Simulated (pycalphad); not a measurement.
CALPHAD calculation (pycalphad, COST 507 light-alloy database (1999)), 1 atm. The database dates from 1999; later assessments differ in places, in temperatures and in the compounds included. Amounts are mole fractions of atoms. Diffusion is slow at the low end, where real alloys seldom reach equilibrium.

Question: Give the equilibrium state of Ti-6.1Ta (at.%) at 600 K.

Answer: HCP_A3, fraction 0.944, with 1.2 Ta at.%; BCC_A2, fraction 0.056, with 89.3 Ta at.%.

Question: Give the equilibrium state of Ti-6.1Ta (at.%) at 2000 K.

Answer: 
```
T = 2000.00 K, P = 101325 Pa, N = 1 mol of atoms
G = -129529 J/mol, H = 65713 J/mol, S = 97.62 J/(mol K)  (SER reference)
chemical potentials (J/mol): Ti -126856, Ta -170674
phase             fraction      x(Ti)      x(Ta)
BCC_A2              0.5078     0.9252     0.0748
LIQUID              0.4922     0.9533     0.0467
```

BCC_A2 is bcc; HCP_A3 is hcp.
